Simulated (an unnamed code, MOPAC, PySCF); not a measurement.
Series SiXY, Y = methyl, computed as singlets and as triplets. Gas-phase values, no solvent. One relaxed conformer stands for each flexible species; it need not be the lowest. Strings in code marks are SMILES.

Quantity: adiabatic spin-state energy, in eV. HF references are unrestricted for open shells and restricted for singlets. The restricted reference of `C[Si]C`, `C[Si]Cl`, `C[Si][SiH3]`, `B[Si]C`, `[C-]#[N+][Si]C` and `C[SiH]` is unstable towards unrestricted orbitals. Semi-empirical values (MOPAC) are differences of heats of formation.

Level 1: frozen-core CCSDT(Q)/6-31g // B3LYP-D3(BJ)/def2-TZVP (unnamed code)
Level 2: B3LYP/6-311+G** // B3LYP-D3(BJ)/def2-TZVP (PySCF)
Level 3: HF/6-31G* // B3LYP-D3(BJ)/def2-TZVP (PySCF)
Level 4: AM1 // B3LYP-D3(BJ)/def2-TZVP (MOPAC)

```
species                                                level 1  level 2  level 3  level 4
-----------------------------------------------------  -------  -------  -------  -------
`C[SiH]`: multiplicity 3 minus multiplicity 1             0.63     0.99    0.300        …
`C[Si]C`: multiplicity 3 minus multiplicity 1                …        …        …    -0.94
`C[Si][SiH3]`: multiplicity 3 minus multiplicity 1       0.389     0.65   -0.069    -1.32
`C[Si]N`: multiplicity 3 minus multiplicity 1             1.77        …     1.22   -0.055
`C[Si]F`: multiplicity 3 minus multiplicity 1             1.72     1.85        …    -0.44
`C[Si]O`: multiplicity 3 minus multiplicity 1             1.68     1.82        …   -0.238
`B[Si]C`: multiplicity 3 minus multiplicity 1                …    0.298        …    -1.05
`C[Si]S`: multiplicity 3 minus multiplicity 1                …     1.49     0.80    -0.73
`[C-]#[N+][Si]C`: multiplicity 3 minus multiplicity 1     1.32     1.47     0.86    -0.74
`C[Si]Cl`: multiplicity 3 minus multiplicity 1            1.38     1.61     0.91    -0.70
```

**Question.** Fill in the missing entries.

**Answer.** 
- `C[SiH]`: multiplicity 3 minus multiplicity 1, level 4: -1.09
- `C[Si]C`: multiplicity 3 minus multiplicity 1, level 1: 0.82
- `C[Si]C`: multiplicity 3 minus multiplicity 1, level 2: 1.12
- `C[Si]C`: multiplicity 3 minus multiplicity 1, level 3: 0.425
- `C[Si]N`: multiplicity 3 minus multiplicity 1, level 2: 1.85
- `C[Si]F`: multiplicity 3 minus multiplicity 1, level 3: 1.21
- `C[Si]O`: multiplicity 3 minus multiplicity 1, level 3: 1.18
- `B[Si]C`: multiplicity 3 minus multiplicity 1, level 1: 0.148
- `B[Si]C`: multiplicity 3 minus multiplicity 1, level 3: -0.211
- `C[Si]S`: multiplicity 3 minus multiplicity 1, level 1: 1.28
